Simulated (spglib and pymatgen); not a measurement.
# MnCu2SnSe4: a form to analyse

A powder of MnCu$_{2}$SnSe$_{4}$ is tetragonal.

Simulated powder pattern, Mo Kα, λ = 0.71073 Å (kinematic, ideal powder, no thermal factors, no anomalous dispersion; the 18 strongest lines at most, above 1 %, up to 2θ = 45°):

```csv
2θ (°),I/Imax (%)
7.88,3.5
12.23,100
19.98,27
20.07,52
23.49,34
23.65,16
28.40,9.5
28.67,4.0
31.02,7.0
31.15,13
35.02,18
35.19,8.1
37.18,7.5
37.28,3.5
40.79,4.7
42.56,4.6
42.65,4.3
42.84,3.7
```

Problem. Assign Miller indices and find the cell.

Solution. Centring I, a = b = 5.795 Å, c = 11.483 Å, α = β = γ = 90.00°. Lines: 7.88° (101), 12.23° (112), 19.98° (220), 20.07° (204), 23.49° (312), 23.65° (116), 28.40° (400), 28.67° (008), 31.02° (332), 31.15° (316), 35.02° (424), 35.19° (228), 37.18° (512), 37.28° (336), 40.79° (408), 42.56° (532), 42.65° (516), 42.84° (3 1 10). The structure behind the pattern has space group I-42m (No. 121); the lines alone need not fix it.

Coordinates from mp-22400 of the Materials Project (computed, not measured). (spglib and pymatgen; tolerance 0.01 Å.)
